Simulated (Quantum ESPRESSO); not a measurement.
Worked example: self-consistent single point of TiC (I4mm, 2 atoms in the cell) in Quantum ESPRESSO

Computed with PBE, PseudoDojo standard norm-conserving (PBE) pseudopotentials (plane waves; Quantum ESPRESSO).

The input file:

```fortran
&CONTROL
   calculation = 'scf',
   prefix = 'pwscf',
   outdir = './tmp/',
   pseudo_dir = './',
   tprnfor = .true.,
   tstress = .true.,
/
&SYSTEM
   ibrav = 7,
   celldm(1) = 5.7685534875,
   celldm(3) = 1.414213562373,
   nat = 2,
   ntyp = 2,
   ecutwfc = 85,
   occupations = 'smearing',
   smearing = 'fd',
   degauss = 0.0073499,
/
&ELECTRONS
   conv_thr = 1.0d-10,
   mixing_beta = 0.3,
/
ATOMIC_SPECIES
Ti    47.8670  Ti.upf
C     12.0110  C.upf
ATOMIC_POSITIONS {crystal}
Ti    0.0231640000   -0.0115820000   -0.0115820000
C     1.0000000000   -0.5000000000    0.5000000000
K_POINTS {automatic}
9 9 9  0 0 0
```

Output (repeated stretches shortened):

```
     G-vector sticks info
     --------------------
     sticks:   dense  smooth     PW     G-vecs:    dense   smooth      PW
     Sum         769     769    241                14331    14331    2421

     bravais-lattice index     =            7
     lattice parameter (alat)  =       5.7686  a.u.
     unit-cell volume          =     135.7331 (a.u.)^3
     number of atoms/cell      =            2
     number of atomic types    =            2
     number of electrons       =        16.00
     number of Kohn-Sham states=           12
     kinetic-energy cutoff     =      85.0000  Ry
     charge density cutoff     =     340.0000  Ry
     scf convergence threshold =      1.0E-10
     mixing beta               =       0.3000
     number of iterations used =            8  plain     mixing
     Exchange-correlation= PBE
                           (   1   4   3   4   0   0   0)

     crystal axes: (cart. coord. in units of alat)
               a(1) = (   0.500000  -0.500000   0.707107 )
               a(2) = (   0.500000   0.500000   0.707107 )
               a(3) = (  -0.500000  -0.500000   0.707107 )

     reciprocal axes: (cart. coord. in units 2 pi/alat)
               b(1) = (  1.000000 -1.000000  0.000000 )
               b(2) = (  0.000000  1.000000  0.707107 )
               b(3) = ( -1.000000  0.000000  0.707107 )

     ./Ti.upf
     Pseudo is Norm-conserving + core correction, Zval = 12.0
     Using radial grid of 1586 points,  6 beta functions with:

     ./C.upf
     Pseudo is Norm-conserving + core correction, Zval =  4.0
     Using radial grid of 1248 points,  4 beta functions with:

     atomic species   valence    mass     pseudopotential
     Ti               12.00    47.86700     Ti( 1.00)
     C                 4.00    12.01100     C ( 1.00)

      4 Sym. Ops. (no inversion) found

   Cartesian axes

     site n.     atom                  positions (alat units)
         1        Ti     tau(   1) = (   0.0115820  -0.0115820   0.0000000  )
         2        C      tau(   2) = (   0.0000000  -1.0000000   0.7071068  )

     number of k points=   125  Fermi-Dirac smearing, width (Ry)=  0.0073

     Number of k-points >= 100: set verbosity='high' to print them.

     Dense  grid:    14331 G-vectors     FFT dimensions: (  36,  36,  36)

     Initial potential from superposition of free atoms

     starting charge      15.9984, renormalised to      16.0000

     Self-consistent Calculation

     iteration #  1     ecut=    85.00 Ry     beta= 0.30
     Davidson diagonalization with overlap
     ethr =  1.00E-02,  avg # of iterations =  2.0

     total energy              =    -130.70026074 Ry
     estimated scf accuracy    <       0.79733221 Ry

     iteration #  2     ecut=    85.00 Ry     beta= 0.30
     Davidson diagonalization with overlap
     ethr =  4.98E-03,  avg # of iterations =  2.4

     total energy              =    -130.87086859 Ry
     estimated scf accuracy    <       0.02551195 Ry

     iteration #  3     ecut=    85.00 Ry     beta= 0.30
     Davidson diagonalization with overlap
     ethr =  1.59E-04,  avg # of iterations =  4.4

     total energy              =    -130.87829790 Ry
     estimated scf accuracy    <       0.00669728 Ry

   [... 10 blocks of this kind left out ...]

     iteration # 14     ecut=    85.00 Ry     beta= 0.30
     Davidson diagonalization with overlap
     ethr =  2.87E-12,  avg # of iterations =  1.5

     total energy              =    -130.88100557 Ry
     estimated scf accuracy    <          1.0E-10 Ry

     iteration # 15     ecut=    85.00 Ry     beta= 0.30
     Davidson diagonalization with overlap
     ethr =  6.36E-13,  avg # of iterations =  4.1

     End of self-consistent calculation

     Number of k-points >= 100: set verbosity='high' to print the bands.

     the Fermi energy is    14.9127 ev

!    total energy              =    -130.88100557 Ry
     estimated scf accuracy    <          2.5E-12 Ry
     smearing contrib. (-TS)   =      -0.00077464 Ry
     internal energy E=F+TS    =    -130.88023093 Ry

     The total energy is F=E-TS. E is the sum of the following terms:
     one-electron contribution =     -29.06936317 Ry
     hartree contribution      =      22.70310101 Ry
     xc contribution           =     -21.78196907 Ry
     ewald contribution        =    -102.73199970 Ry

     convergence has been achieved in  15 iterations

     Forces acting on atoms (cartesian axes, Ry/au):

     atom    1 type  1   force =    -0.01320585    0.01320585    0.00000000
     atom    2 type  2   force =     0.01320585   -0.01320585    0.00000000

     Total force =     0.026412     Total SCF correction =     0.000000

          total   stress  (Ry/bohr**3)                   (kbar)     P=       32.20
   0.00022670  -0.00002334   0.00000000           33.35       -3.43        0.00
  -0.00002334   0.00022670  -0.00000000           -3.43       33.35       -0.00
   0.00000000  -0.00000000   0.00020336            0.00       -0.00       29.92

   JOB DONE.
```

The run converged in 15 iterations.

The starting cell has typed, rounded lattice constants, without a prior relaxation at this level. Its lattice was rescaled by up to half a per cent. One atom was moved a little off its site on purpose. Spin polarisation is off. With a pressure of about 3 GPa the cell is away from its equilibrium volume at this level.

Cost on one core of a shared machine: roughly 70 s.
